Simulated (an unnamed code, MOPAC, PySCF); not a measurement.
Isomers of C4H8: 1 is C=C(C)C, 2 is C1CCC1; one conformer of each (the lowest of an xTB search), B3LYP-D3(BJ)/def2-TZVP minima.
Isomer 1 (charge 0, multiplicity 1, Z-matrix in Å and degrees):
```
C
C 1 1.3301
H 2 1.0831 1 121.54
H 2 1.0831 3 116.93 1 180.00
C 1 1.5018 2 122.21 3 -0.02
H 5 1.0896 1 111.82 2 0.12
H 5 1.0944 6 108.38 1 -122.38
H 5 1.0944 6 108.38 7 -115.26
C 1 1.5018 2 122.21 3 179.98
H 9 1.0896 1 111.82 2 0.14
H 9 1.0944 10 108.39 1 -122.38
H 9 1.0944 10 108.38 11 -115.26
```
Isomer 2 (charge 0, multiplicity 1, Z-matrix in Å and degrees):
```
C
H 1 1.0899
H 1 1.0911 2 108.55
C 1 1.5495 2 117.79 3 127.92
H 4 1.0899 1 117.79 2 -99.89
H 4 1.0911 5 108.55 1 -127.92
C 1 1.5495 2 117.79 3 -127.92
H 7 1.0899 1 117.79 2 99.88
H 7 1.0911 8 108.55 1 127.92
C 7 1.5495 8 117.79 9 127.92
H 10 1.0899 7 117.79 8 -99.89
H 10 1.0911 11 108.55 4 127.92
```

No zero-point or thermal terms.

Cores are frozen in the correlated methods. Rows in 3-21G carry no dispersion term and start afresh at each structure. The state that PM7 reach isn't checked; PM7 holds dispersion and hydrogen-bond terms.

Codes used: unnamed code; MOPAC for PM7 (differences of heats of formation); PySCF for 3-21G rows, the dispersion terms. Each number belongs to the level named beside it.

```json
[
 {"level": "PM7", "electronic energy of isomer 2 less that of isomer 1 (kJ/mol)": "30.1"},
 {"level": "HF/3-21G", "electronic energy of isomer 2 less that of isomer 1 (kJ/mol)": "43.0"},
 {"level": "HF/cc-pVDZ", "electronic energy of isomer 2 less that of isomer 1 (kJ/mol)": "43.9"},
 {"level": "PBE/def2-TZVPP", "electronic energy of isomer 2 less that of isomer 1 (kJ/mol)": "33.4"},
 {"level": "BLYP/def2-TZVPP", "electronic energy of isomer 2 less that of isomer 1 (kJ/mol)": "57.4"},
 {"level": "B3LYP/3-21G", "electronic energy of isomer 2 less that of isomer 1 (kJ/mol)": "?"},
 {"level": "BHLYP-D3(BJ)/def2-TZVPP", "electronic energy of isomer 2 less that of isomer 1 (kJ/mol)": "43.4"},
 {"level": "B2PLYP/def2-TZVPP", "electronic energy of isomer 2 less that of isomer 1 (kJ/mol)": "44.1"},
 {"level": "B2PLYP-D4/def2-TZVPP", "electronic energy of isomer 2 less that of isomer 1 (kJ/mol)": "44.1"}
]
```

Q: Complete the blanks.

A: 
- B3LYP/3-21G, electronic energy of isomer 2 less that of isomer 1 (kJ/mol): 37.2
